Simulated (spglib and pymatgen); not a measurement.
PrBi$_{3}$: one structure

```yaml
crystal:
  lattice:
    - [-2.34991, 2.34991, 5.67654]
    - [2.34991, -2.34991, 5.67654]
    - [2.34991, 2.34991, -5.67654]
  atoms:
    - { symbol: Pr, position: [0.00000, 0.00000, 0.00000] }
    - { symbol: Bi, position: [0.75000, 0.25000, 0.50000] }
    - { symbol: Bi, position: [0.25000, 0.75000, 0.50000] }
    - { symbol: Bi, position: [0.50000, 0.50000, 0.00000] }
```

Give it as an XYZ file.


```xyz
4
Lattice="-2.3499 2.3499 5.6765 2.3499 -2.3499 5.6765 2.3499 2.3499 -5.6765" Properties=species:S:1:pos:R:3 pbc="T T T"
Pr     0.0000     0.0000     0.0000
Bi     0.0000     2.3499     2.8383
Bi     2.3499     0.0000     2.8383
Bi     0.0000     0.0000     5.6765
```

The structure is the DFT-relaxed one (GGA, GGA+U or r2SCAN) of Materials Project entry mp-1186746. Analysis: spglib and pymatgen, 0.01 Å.
